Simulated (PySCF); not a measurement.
Gas-phase reaction: vinylsilane + C2H6 → CH3SiH3 + 3 CH2

Method: PySCF energies (xtb for GFN2) plus ideal-gas RRHO corrections (1 bar). † marks an energy on the PBE0/def2-TZVP geometry and frequencies; other levels use their own. Open shells (unrestricted): CH2 (multiplicity 3); the rest are closed-shell singlets. GFN2 has no spin-polarisation term.

PBE0/def2-SVP† gives ΔH°(298 K) = 1120 kJ.

What do GFN2-xTB, PBE/def2-SVP, PBE0/def2-QZVP† give?

GFN2-xTB: 1575 kJ; PBE/def2-SVP: 1159 kJ; PBE0/def2-QZVP†: 1106 kJ. For scale, ΔH°(298 K) is 1120 kJ at this level, 1141 kJ at ωB97M-V/def2-TZVP†, and runs from 727 to 1575 kJ over the 20 levels computed.
